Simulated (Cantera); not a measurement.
A Cantera script and what it prints.

```python
import numpy as np
import cantera as ct

gas_names = """
    F2 N2
""".split()
cond_names = """
    Li3N(s) LiF(s) LiF(L)
""".split()


def load(file, names, dense=False):
    # The tables refer to 1 bar. Condensed volumes are neglected.
    table = {s.name: s for s in ct.Species.list_from_file(file)}
    out = []
    for n in names:
        d = dict(table[n].input_data)
        d["thermo"] = dict(d["thermo"], **{"reference-pressure": 1e5})
        if dense:
            d["equation-of-state"] = {"model": "constant-volume", "density": "1e6 g/cm^3"}
        out.append(ct.Species.from_dict(d))
    return out


species = {s.name: s for s in load("nasa_gas.yaml", gas_names) + load("nasa_condensed.yaml", cond_names)}
# Each term lists the table entries of one substance; the one whose range holds T is used.
reactions = {
    '2 Li3N + 3 F2(g) = N2(g) + 6 LiF':
        [(-2, ['Li3N(s)']), (-3, ['F2']), (1, ['N2']), (6, ['LiF(s)', 'LiF(L)'])],
}


def pick(names, T):
    return next(species[n] for n in names if species[n].thermo.min_temp <= T <= species[n].thermo.max_temp)


results = []
for label, terms in reactions.items():
    print(label)
    print("     T/K   dH/kJ  dS/(J/K)   dG/kJ   log10 K")
    for T in [748, 798, 848, 898, 948, 998, 1048]:
        used = [(nu, pick(names, T)) for nu, names in terms]
        dH = sum(nu * s.thermo.h(T) for nu, s in used) / 1e6
        dS = sum(nu * s.thermo.s(T) for nu, s in used) / 1e3
        dG = dH - T * dS / 1e3
        logK = -dG * 1e6 / (ct.gas_constant * T * np.log(10))
        results.append((label, T, dH, dS, dG, logK, [s.name for _, s in used]))
        print(f"{T:8g} {dH:8.1f} {dS:8.1f} {dG:8.1f} {logK:8.2f}")
```

Result:

```
2 Li3N + 3 F2(g) = N2(g) + 6 LiF
     T/K   dH/kJ  dS/(J/K)   dG/kJ   log10 K
     748  -3360.7   -301.8  -3134.9   218.92
     798  -3360.2   -301.2  -3119.9   204.21
     848  -3359.9   -300.8  -3104.8   191.24
     898  -3359.7   -300.6  -3089.8   179.72
     948  -3359.6   -300.5  -3074.7   169.41
     998  -3359.7   -300.6  -3059.7   160.14
    1048  -3359.9   -300.8  -3044.7   151.75
```

Cantera with NASA thermochemical tables; ideal gases at 1 bar, condensed phases pure. Condensed species are held in their standard states even where they would react or evaporate.
